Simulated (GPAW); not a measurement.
## How far to go with the k-point mesh: InAs (Fm-3m, 2 atoms in the cell)

```yaml
crystal:
  lattice:
    - [0.00000, 2.89169, 2.89169]
    - [2.89169, 0.00000, 2.89169]
    - [2.89169, 2.89169, 0.00000]
  atoms:
    - { symbol: In, position: [0.50000, 0.50000, 0.50000] }
    - { symbol: As, position: [0.00000, 0.00000, 0.00000] }
```

Level of theory: LDA (Perdew-Wang 92), GPAW PAW datasets LDA (gpaw-data 1.0.1) (plane waves; GPAW).

Base settings: mode = pw; ecut = 550 eV; xc = LDA; kpts = 6 6 6; mesh shift (steps) = 0 0 0; occupations.name = methfessel-paxton; occupations.width = 0.1 eV; occupations.order = 0; nbands = -10; convergence.forces = 0.001 eV/Å.

Only quantities that move along the ladder and can be compared are tabulated.

The count of work is k-points × plane waves × bands × iterations; it is no time. 

The starting cell comes from a database of computed structures (which also holds hypothetical and non-ambient phases and stackings), without a prior relaxation at this level. Its lattice was rescaled by up to half a per cent. In the base run, with a pressure of about -6 GPa the cell is away from its equilibrium volume at this level. The run gives no clean gap (levels at the Fermi energy touch, overlap or are partly filled at this smearing), which alone does not show that the compound is a metal.

```tsv
kpts	free energy less the last step's (meV/atom)	pressure (GPa)	count of work / last
2 2 2	695.45	4.61	0.0046
3 3 3	285.69	-3.52	0.0066
4 4 4	172.71	-5.19	0.014
6 6 6	-12.59	-6.19	0.031
7 7 7	-6.46	-6.30	0.033
9 9 9	-7.31	-6.28	0.071
12 12 12	2.35	-6.17	0.24
14 14 14	0.56	-6.23	0.16
17 17 17	1.14	-6.19	0.25
19 19 19	0.25	-6.15	0.59
24 24 24	0.00	-6.18	1.0
```

Coarsest kpts that holds the free energy within 1 meV/atom of the last step, with all finer ones: 19 19 19; the step before is off by 1.1 meV/atom.

Coarsest kpts that holds the pressure within 0.2 GPa of the last step, with all finer ones: 6 6 6, at 0.031 of the last step's count of work; the step before is off by 0.99 GPa.

Two neighbours can agree and both be off: 7 7 7 and 9 9 9 differ by 0.85 meV/atom in the free energy, yet lie about 7.3 meV/atom from the last step.
